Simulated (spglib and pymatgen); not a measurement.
```cif
data_H2Ba2I2
_chemical_formula_sum 'Ba2 H2 I2'
_space_group_name_H-M_alt 'P4/nmm :1'
_space_group_IT_number 129
_space_group_name_Hall 'P 4ab 2ab -1ab'
_cell_length_a 4.77581
_cell_length_b 4.77581
_cell_length_c 7.80023
_cell_angle_alpha 90.000
_cell_angle_beta 90.000
_cell_angle_gamma 90.000
loop_
_space_group_symop_operation_xyz
  'x, y, z'
  '-y+1/2, x+1/2, z'
  '-x, -y, z'
  'y+1/2, -x+1/2, z'
  'x+1/2, -y+1/2, -z'
  '-y, -x, -z'
  '-x+1/2, y+1/2, -z'
  'y, x, -z'
  '-x+1/2, -y+1/2, -z'
  'y, -x, -z'
  'x+1/2, y+1/2, -z'
  '-y, x, -z'
  '-x, y, z'
  'y+1/2, x+1/2, z'
  'x, -y, z'
  '-y+1/2, -x+1/2, z'
loop_
_atom_site_label
_atom_site_type_symbol
_atom_site_symmetry_multiplicity
_atom_site_Wyckoff_symbol
_atom_site_fract_x
_atom_site_fract_y
_atom_site_fract_z
_atom_site_occupancy
Ba1 Ba 2 c 0.00000 0.50000 0.17310 1
H1 H 2 a 0.00000 0.00000 0.00000 1
I1 I 2 c 0.50000 0.00000 0.34043 1
```

Problem. Which lines does a powder of this crystal give with Cu Kα radiation (λ = 1.54184 Å)?

Solution. Simulated powder pattern, Cu Kα, λ = 1.54184 Å (kinematic, ideal powder, no thermal factors, no anomalous dispersion; the 30 strongest lines at most, above 1 %, up to 2θ = 90°):

```csv
2θ (°),d (Å),I/Imax (%),hkl
22.80,3.900,15,(002)
26.39,3.377,88,(110)
29.57,3.021,100,(102)
35.15,2.553,21,(112)
37.67,2.388,35,(200)
39.46,2.284,1.0,(103)+(201)
44.49,2.037,10,(202)
46.57,1.950,2.3,(004)
48.60,1.873,50,(212)
50.56,1.805,21,(104)
54.32,1.689,6.0,(114)
54.33,1.689,12,(220)
59.67,1.550,4.3,(222)
61.38,1.510,4.0,(204)
61.39,1.510,16,(310)
63.07,1.474,11,(302)
64.73,1.440,20,(214)
66.38,1.408,6.5,(312)
72.74,1.300,2.3,(006)
74.31,1.276,2.3,(224)
75.86,1.254,13,(322)
77.38,1.233,6.1,(304)
78.90,1.213,7.5,(116)
80.43,1.194,3.8,(314)
80.43,1.194,3.9,(400)
84.94,1.142,6.4,(206)
84.95,1.142,1.7,(402)
86.45,1.126,3.3,(330)
87.94,1.110,9.5,(412)
89.43,1.096,8.9,(324)
```

Structure: Materials Project mp-23862, relaxed with DFT. Analysis: spglib and pymatgen, 0.01 Å.
